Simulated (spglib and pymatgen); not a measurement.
# CaBPd3 in Pm-3m

```cif
data_BCaPd3
_chemical_formula_sum 'Ca1 B1 Pd3'
_space_group_name_H-M_alt 'Pm-3m'
_space_group_IT_number 221
_space_group_name_Hall '-P 4 2 3'
_cell_length_a 4.27842
_cell_length_b 4.27842
_cell_length_c 4.27842
_cell_angle_alpha 90.000
_cell_angle_beta 90.000
_cell_angle_gamma 90.000
loop_
_atom_site_label
_atom_site_type_symbol
_atom_site_symmetry_multiplicity
_atom_site_Wyckoff_symbol
_atom_site_fract_x
_atom_site_fract_y
_atom_site_fract_z
_atom_site_occupancy
Ca1 Ca 1 b 0.50000 0.50000 0.50000 1
B1 B 1 a 0.00000 0.00000 0.00000 1
Pd1 Pd 3 d 0.00000 0.00000 0.50000 1
```

Question: Do the factor-group analysis of the Γ-point phonons.

Answer: Point group m-3m, 5 atoms in the primitive cell, 15 modes. Γ = 4T1u + T2u. Acoustic: T1u. IR active: 3T1u. Raman active: none. Silent: T2u. (Labels as in phonopy's character tables, standard setting.)

Coordinates from mp-1206909 of the Materials Project (computed, not measured). (spglib and pymatgen; tolerance 0.01 Å.)
